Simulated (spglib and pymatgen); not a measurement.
Tm2TeO2: hexagonal, a = 3.8327 Å, b = 3.8327 Å, c = 14.1481 Å, α = 90.00°, β = 90.00°, γ = 120.00°.

### Question
Give the spacings of the planes (302) and (3 -1 3) and the angle between them.

### Answer
d(302) = 1.093 Å, d(3 -1 3) = 1.212 Å, angle between normals 19.6°; both lie in the zone [2 -3 -3].

### Question
Compute d for (2 -2 1) and (3 -2 2) and their interplanar angle.

### Answer
d(2 -2 1) = 1.648 Å, d(3 -2 2) = 1.235 Å, angle between normals 19.2°; both lie in the zone [-2 -1 2].

### Question
Give the spacings of the planes (-2 3 0) and (-1 2 -1) and the angle between them.

### Answer
d(-2 3 0) = 1.255 Å, d(-1 2 -1) = 1.899 Å, angle between normals 13.3°; both lie in the zone [-3 -2 -1].

The structure is the DFT-relaxed one (GGA, GGA+U or r2SCAN) of Materials Project entry mp-1101266. (spglib and pymatgen; tolerance 0.01 Å.)
